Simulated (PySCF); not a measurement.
Gas-phase reaction: 3 BH2F + 6 Cl + N2 → 2 BCl3.NH3 + BF3

Computed with PySCF and rigid-rotor harmonic-oscillator thermochemistry at 1 bar. † marks an energy on the PBE0/def2-TZVP geometry and frequencies; other levels use their own. MP2 freezes the core. 6-31G* has spherical d functions here. Open shells (unrestricted): Cl (multiplicity 2); the rest are closed-shell singlets. Spin-orbit splitting is ignored; it lowers the true energy and changes the entropy of Cl. B3LYP is the form with VWN-RPA correlation. Adducts (BCl3.NH3) have no counterpoise correction, and HF, PBE, BLYP, B3LYP and PBE0 lack dispersion. BH2F, BCl3.NH3: computed as isolated molecules; such fragments, hydroxides, amides, oligomers or adducts are transient or little studied in the gas. MP2 isn't extrapolated to the basis-set limit.

| level | ΔH°(298 K), kJ |
|---|---|
| B3LYP/6-31G* | -1876 |
| M06-2X/def2-TZVP† | -2061 |
| MP2/def2-SVP† | -2003 |
| PBE0/def2-QZVP† | ? |
| PBE0/def2-TZVP | ? |
| r2SCAN/def2-TZVP† | ? |
| ωB97M-V/def2-TZVP† | -2073 |
| ωB97X-V/def2-TZVP† | ? |

Problem. Complete the blanks.

Solution. 
- PBE0/def2-QZVP†, ΔH°(298 K), kJ: -2086
- PBE0/def2-TZVP, ΔH°(298 K), kJ: -2081
- r2SCAN/def2-TZVP†, ΔH°(298 K), kJ: -2100
- ωB97X-V/def2-TZVP†, ΔH°(298 K), kJ: -2041
